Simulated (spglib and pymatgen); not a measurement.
Space group C222 (No. 21); a = 3.441 Å, b = 4.743 Å, c = 4.759 Å, α = β = γ = 90.00°

| atom | site | symmetry | x | y | z |
|---|---|---|---|---|---|
| Ta | 4k | ..2 | 0.2500 | 0.2500 | 0.2646 |
| H | 2a | 222 | 0.0000 | 0.0000 | 0.0000 |

In the conventional cell, repeated periodically, the Ta atom at (0.2500, 0.2500, 0.2646) of the first cell is removed; no atom relaxes.

Problem. Which space group has the crystal after this change?

Solution. Monoclinic, point group 2 (order 2, from 4), Pearson symbol mP5. Sites in one of the equivalent settings:

Space group P2 (No. 3); a = 3.441 Å, b = 4.759 Å, c = 4.743 Å, α = β = γ = 90.00°

```json
[
 {"atom": "Ta", "site": "1b", "symmetry": "2", "x": "0.0000", "y": "0.2646", "z": "0.5000"},
 {"atom": "H", "site": "2e", "symmetry": "1", "x": "0.2500", "y": "0.0000", "z": "0.2500"},
 {"atom": "Ta", "site": "1d", "symmetry": "2", "x": "0.5000", "y": "0.7354", "z": "0.5000"},
 {"atom": "Ta", "site": "1c", "symmetry": "2", "x": "0.5000", "y": "0.2646", "z": "0.0000"}
]
```

The structure is the DFT-relaxed one (GGA, GGA+U or r2SCAN) of Materials Project entry mp-24082. By spglib and pymatgen, symprec 0.01 Å.
